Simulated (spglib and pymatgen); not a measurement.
TlSbCl6 in C2/c

Space group C2/c (No. 15); a = 12.0224 Å, b = 6.3918 Å, c = 11.9834 Å, α = γ = 90.00°, β = 100.27°

```json
[
 {"atom": "Tl", "site": "4e", "symmetry": "2", "x": "0.0000", "y": "0.0639", "z": "0.2500"},
 {"atom": "Sb", "site": "4c", "symmetry": "-1", "x": "0.2500", "y": "0.2500", "z": "0.0000"},
 {"atom": "Cl", "site": "8f", "symmetry": "1", "x": "0.4204", "y": "0.1133", "z": "0.1107"},
 {"atom": "Cl", "site": "8f", "symmetry": "1", "x": "0.2046", "y": "0.4084", "z": "0.1666"},
 {"atom": "Cl", "site": "8f", "symmetry": "1", "x": "0.1485", "y": "0.0581", "z": "0.5346"}
]
```

Question: Do the factor-group analysis of the Γ-point phonons.

Answer: Point group 2/m, 16 atoms in the primitive cell, 48 modes. Γ = 10Ag + 11Bg + 13Au + 14Bu. Acoustic: Au + 2Bu. IR active: 12Au + 12Bu. Raman active: 10Ag + 11Bg. Silent: none. (Labels as in phonopy's character tables, standard setting.)

Structure: Materials Project mp-1208011, relaxed with DFT. Analysis: spglib and pymatgen, 0.01 Å.
